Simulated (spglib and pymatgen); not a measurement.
```cif
data_Mg8S16Sn4
_chemical_formula_sum 'Mg8 Sn4 S16'
_space_group_name_H-M_alt 'Pnma'
_space_group_IT_number 62
_space_group_name_Hall '-P 2ac 2n'
_cell_length_a 12.99955
_cell_length_b 7.54144
_cell_length_c 6.24207
_cell_angle_alpha 90.000
_cell_angle_beta 90.000
_cell_angle_gamma 90.000
loop_
_atom_site_label
_atom_site_type_symbol
_atom_site_symmetry_multiplicity
_atom_site_Wyckoff_symbol
_atom_site_fract_x
_atom_site_fract_y
_atom_site_fract_z
_atom_site_occupancy
Mg1 Mg 4 a 0.00000 0.00000 0.00000 1
Mg2 Mg 4 c 0.22984 0.75000 0.49469 1
Sn1 Sn 4 c 0.09055 0.25000 0.42310 1
S1 S 4 c 0.09203 0.25000 0.80162 1
S2 S 4 c 0.42498 0.25000 0.25059 1
S3 S 8 d 0.16868 0.00433 0.24036 1
```

Problem. Decompose the zone-centre vibrations into irreducible representations and say which are IR or Raman active.

Solution. Point group mmm, 28 atoms in the primitive cell, 84 modes. Γ = 11Ag + 7B1g + 11B2g + 7B3g + 10Au + 14B1u + 10B2u + 14B3u. Acoustic: B1u + B2u + B3u. IR active: 13B1u + 9B2u + 13B3u. Raman active: 11Ag + 7B1g + 11B2g + 7B3g. Silent: 10Au. (Labels as in phonopy's character tables, standard setting.)

Structure: Materials Project mp-1193355, relaxed with DFT. Analysis: spglib and pymatgen, 0.01 Å.
